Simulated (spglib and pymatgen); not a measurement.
A powder of Sm4MgPt is cubic.

Simulated powder pattern, Ag Kα, λ = 0.560885 Å (kinematic, ideal powder, no thermal factors, no anomalous dispersion; the 18 strongest lines at most, above 1 %, up to 2θ = 30°):

```
2θ (°)  I/Imax (%)
------  ----------
3.94            32
7.56           9.0
9.94            26
11.17           40
11.85          100
12.91           39
13.50          9.3
16.31           13
16.48         10.0
17.56           15
19.41           47
19.82           17
22.80           12
23.38           11
23.72           20
27.59           10
27.88           17
28.36           19
```

**Question.** Index the lines and give the lattice centring and cell parameters.

**Answer.** Centring F, a = b = c = 14.115 Å, α = β = γ = 90.00°. Lines: 3.94° (111), 7.56° (311), 9.94° (331), 11.17° (422), 11.85° (511)+(333), 12.91° (440), 13.50° (531), 16.31° (551)+(711), 16.48° (640), 17.56° (553)+(731), 19.41° (660)+(822), 19.82° (555)+(751), 22.80° (933)+(755), 23.38° (862)+(10 2 0), 23.72° (951)+(773), 27.59° (884)+(12 0 0), 27.88° (11 5 1)+(777), 28.36° (10 6 4)+(12 2 2). The structure behind the pattern has space group F-43m (No. 216); the lines alone need not fix it.

Coordinates from mp-1208870 of the Materials Project (computed, not measured). Analysis: spglib and pymatgen, 0.01 Å.
